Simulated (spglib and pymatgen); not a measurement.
# Ba(InTe2)2: one structure

Space group I422 (No. 97); a = b = 8.718 Å, c = 7.178 Å, α = β = γ = 90.00°

```csv
atom,site,symmetry,x,y,z
Ba,2a,422,0.0000,0.0000,0.0000
In,4c,222.,0.0000,0.5000,0.0000
Te,8j,..2,0.1764,0.3236,0.2500
```

Q: List the strongest reflections for Ag Kα radiation (λ = 0.560885 Å).

A: Simulated powder pattern, Ag Kα, λ = 0.560885 Å (kinematic, ideal powder, no thermal factors, no anomalous dispersion; the 30 strongest lines at most, above 1 %, up to 2θ = 30°):

| 2θ (°) | I/Imax (%) | hkl |
|---|---|---|
| 5.21 | 28 | (110) |
| 5.80 | 19 | (101) |
| 9.39 | 100 | (211) |
| 10.44 | 40 | (220) |
| 11.62 | 91 | (202) |
| 14.06 | 5.7 | (321) |
| 14.74 | 23 | (312) |
| 15.69 | 16 | (330) |
| 15.81 | 26 | (213) |
| 15.89 | 36 | (411) |
| 16.54 | 16 | (420) |
| 17.32 | 18 | (402) |
| 17.98 | 12 | (004) |
| 18.10 | 8.9 | (332) |
| 18.84 | 9.0 | (422) |
| 20.39 | 18 | (413) |
| 20.46 | 7.8 | (521) |
| 20.84 | 12 | (224) |
| 22.26 | 12 | (600) |
| 23.45 | 12 | (532) |
| 23.95 | 9.1 | (334) |
| 24.03 | 7.7 | (215) |
| 24.20 | 6.4 | (541) |
| 24.53 | 10 | (424) |
| 25.18 | 19 | (622) |
| 27.31 | 7.2 | (415) |
| 27.47 | 6.1 | (721) |
| 28.14 | 7.1 | (206) |
| 28.34 | 7.7 | (642) |
| 28.76 | 10 | (604) |

Structure: Materials Project mp-33985, relaxed with DFT. By spglib and pymatgen, symprec 0.01 Å.
